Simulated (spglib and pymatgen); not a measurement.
Space group Cc (No. 9); a = 13.214 Å, b = 6.460 Å, c = 9.437 Å, α = γ = 90.00°, β = 126.81°

```
atom  site  symmetry       x       y       z
----  ----  --------  ------  ------  ------
V       4a         1  0.2470  0.7398  0.3949
P       4a         1  0.1092  0.3984  0.0715
P       4a         1  0.0032  0.0536  0.1581
P       4a         1  0.3861  0.0864  0.7188
O       4a         1  0.1264  0.5383  0.2094
O       4a         1  0.4829  0.0485  0.3857
O       4a         1  0.0763  0.1758  0.1006
O       4a         1  0.3524  0.0290  0.0591
O       4a         1  0.4691  0.7186  0.2471
O       4a         1  0.3884  0.5367  0.4952
O       4a         1  0.0949  0.0878  0.8034
O       4a         1  0.2816  0.1512  0.7261
O       4a         1  0.2176  0.3798  0.0633
```

Primitive lattice vectors (Å):
```
 6.6068  -3.2300   0.0000
 6.6068   3.2300   0.0000
-5.6549   0.0000   7.5552
```

**Question.** Give the reciprocal lattice vectors (with 2π) and the volume of the Brillouin zone.

**Answer.** rows in 1/Å:
```
 0.4755  -0.9726   0.3559
 0.4755   0.9726   0.3559
 0.0000   0.0000   0.8316
```

Zone volume 0.7692 Å⁻³.

**Question.** Reduce the Γ-centred 6×6×5 Monkhorst–Pack mesh by symmetry and time reversal: how many points are left?

**Answer.** 55 of 180.

Coordinates from mp-20435 of the Materials Project (computed, not measured). Worked out with spglib and pymatgen to 0.01 Å.
